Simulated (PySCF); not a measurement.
Gas-phase reaction: SnBr2 + 3 F → SnF3 + Br2

Energies from PySCF, thermal terms from the rigid-rotor harmonic-oscillator model, ideal gas at 1 bar. † marks an energy on the PBE0/def2-TZVP geometry and frequencies; other levels use their own. MP2 freezes the core. Open shells (unrestricted): F (multiplicity 2), SnF3 (multiplicity 2); the rest are closed-shell singlets. Spin-orbit splitting is ignored; it lowers the true energy and changes the entropy of F. B3LYP is the form with VWN-RPA correlation. Sn: scalar-relativistic def2 core potential, no spin-orbit coupling. Br: all electrons, no relativistic terms. SnF3: computed as isolated molecules; such fragments, hydroxides, amides, oligomers or adducts are transient or little studied in the gas. MP2 isn't extrapolated to the basis-set limit.

```csv
level,"ΔH°(298 K), kJ"
B3LYP/def2-TZVP†,-760
M06-2X/def2-TZVP†,-797
MP2/def2-SVP†,…
PBE0/def2-TZVP,…
ωB97M-V/def2-TZVP†,…
ωB97X-V/def2-TZVP†,-782
```

Task: Some entries are withheld; supply them.

Result: 
- MP2/def2-SVP†, ΔH°(298 K), kJ: -741
- PBE0/def2-TZVP, ΔH°(298 K), kJ: -750
- ωB97M-V/def2-TZVP†, ΔH°(298 K), kJ: -778
